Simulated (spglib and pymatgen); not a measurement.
**Tb$_{4}$ZrAl$_{15}$ structure problem**

A powder of Tb$_{4}$ZrAl$_{15}$ is trigonal.

Simulated powder pattern, Mo Kα, λ = 0.71073 Å (kinematic, ideal powder, no thermal factors, no anomalous dispersion; the 18 strongest lines at most, above 1 %, up to 2θ = 45°):

```csv
2θ (°),I/Imax (%)
8.98,100
11.09,62
11.93,59
13.45,91
14.69,30
16.19,77
16.55,23
17.01,60
17.46,70
18.01,76
19.27,21
19.96,39
21.11,30
21.75,52
23.41,21
27.09,48
29.08,21
32.16,55
```

Assign Miller indices and find the cell.

Centring R, a = b = 6.069 Å, c = 36.042 Å, α = β = 90.00°, γ = 120.00°. Lines: 8.98° (1 0 -1 4), 11.09° (1 0 -1 7), 11.93° (0 1 -1 8), 13.45° (1 1 -2 0), 14.69° (0 1 -1 11), 16.19° (0 2 -2 4), 16.55° (2 0 -2 5), 17.01° (0 0 0 15), 17.46° (0 2 -2 7), 18.01° (2 0 -2 8), 19.27° (0 2 -2 10), 19.96° (2 0 -2 11), 21.11° (2 1 -3 4), 21.75° (1 1 -2 15), 23.41° (3 0 -3 0), 27.09° (2 2 -4 0), 29.08° (3 0 -3 15)+(0 3 -3 15), 32.16° (2 2 -4 15). The structure behind the pattern has space group R-3m, hexagonal axes (No. 166); the lines alone need not fix it.

Structure: Materials Project mp-1106409, relaxed with DFT. Analysis: spglib and pymatgen, 0.01 Å.
